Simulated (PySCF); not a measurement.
Gas-phase reaction: ZrCl₄.H₂O + ZrO₂ ⇌ 2 ZrOCl₂ + H₂O

Energies from PySCF (xtb for GFN2), thermal terms from the rigid-rotor harmonic-oscillator model, ideal gas at 1 bar. S°(298 K) at PBE0/def2-TZVP differs from the NASA 1993 table for ZrO₂ (-6 J/mol/K); whether the harmonic model or the table's entry is off was not settled. † marks an energy on the PBE0/def2-TZVP geometry and frequencies; other levels use their own. All species are closed-shell singlets. B3LYP is the form with VWN-RPA correlation. Zr: scalar-relativistic def2 core potential, no spin-orbit coupling. Adducts (ZrCl₄.H₂O) have no counterpoise correction, and HF, PBE, BLYP, B3LYP and PBE0 lack dispersion. ZrCl₄.H₂O, ZrOCl₂: computed as isolated molecules; such fragments, hydroxides, amides, oligomers or adducts are transient or little studied in the gas. The harmonic model lacks anharmonicity and excited electronic states, which grow with temperature; levels with a mode under 35 cm⁻¹ are left out. Soft modes under 120 cm⁻¹ make the harmonic entropy rough for ZrCl₄.H₂O, ZrOCl₂.

ΔH° and ΔS° at 298 K: B3LYP/def2-TZVP† -29 kJ, 160 J/K; GFN2-xTB 36 kJ, 131 J/K; HF/def2-TZVP† -82 kJ, 160 J/K.

With the heat capacities included, give log10 K (1 bar) at 500, 600, 800, 1200, 1600 K from B3LYP/def2-TZVP†, GFN2-xTB, HF/def2-TZVP†.


| T (K) | B3LYP/def2-TZVP† | GFN2-xTB | HF/def2-TZVP† |
|---|---|---|---|
| 500 | 11.3 | 3.0 | 16.9 |
| 600 | 10.8 | 3.6 | 15.4 |
| 800 | 10.0 | 4.2 | 13.5 |
| 1200 | 9.2 | 4.7 | 11.5 |
| 1600 | 8.7 | 4.9 | 10.4 |
